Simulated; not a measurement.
Related cells compared by their band gap.

Cell A: CsGeBr3 (R3m), 5 atoms in the cell; this is a cell whose start was taken from, or built on, an entry of a structure database, and that this text hasn't matched to a measured one, k-point mesh 6×6×6 on the run's own vectors.
```
CELL_PARAMETERS angstrom
      4.01632     2.31882     3.42871
     -4.01632     2.31882     3.42871
      0.00000    -4.63764     3.42871
ATOMIC_POSITIONS crystal
  Cs 0.00208 0.00208 0.00208
  Ge 0.52428 0.52428 0.52428
  Br 0.96950 0.49309 0.49309
  Br 0.49309 0.49309 0.96950
  Br 0.49309 0.96950 0.49309
```

Cell B: CsGeBr3 (cubic perovskite, Pm-3m), 5 atoms in the cell; this is a cell whose start was taken from, or built on, an entry of a structure database, and that this text hasn't matched to a measured one, k-point mesh 6×6×6 on the run's own vectors.
```yaml
crystal:
  lattice:
    - [5.60761, 0.00000, 0.00000]
    - [0.00000, 5.60761, 0.00000]
    - [0.00000, 0.00000, 5.60761]
  atoms:
    - { symbol: Cs, position: [0.00000, 0.00000, 0.00000] }
    - { symbol: Ge, position: [0.50000, 0.50000, 0.50000] }
    - { symbol: Br, position: [0.50000, 0.50000, 0.00000] }
    - { symbol: Br, position: [0.00000, 0.50000, 0.50000] }
    - { symbol: Br, position: [0.50000, 0.00000, 0.50000] }
```

All numbers come from an electronic-structure code, plane waves with PAW, the program's default PAW set, cutoff 500 eV. The structures are at rest with PBE; other levels are single points on them. Neutral cells; Fermi-Dirac smearing of at most 0.05 eV in the solids, energies taken to zero width. The lattices are those relaxed with PBE, so at other levels the solids can be strained. No structure search was made; lower ones may exist. The runs are scalar-relativistic, without spin-orbit coupling. A dispersion term ran beside these levels; it doesn't touch the electrons. Gaps are highest filled to lowest empty Kohn-Sham level on the run's k-point mesh, states of defects and surfaces included; edges off the mesh make the true gap smaller, and under 0.08 eV counts as none; a gap is called direct where the least direct separation is within 0.02 eV of it.

**Question.** Predict the band gap (eV) of each cell with r2SCAN.

**Answer.** 
| cell | r2SCAN |
|---|---|
| A | 1.71 (direct) |
| B | 0.88 (direct) |

With r2SCAN the value of A exceeds that of B by 0.83 eV.
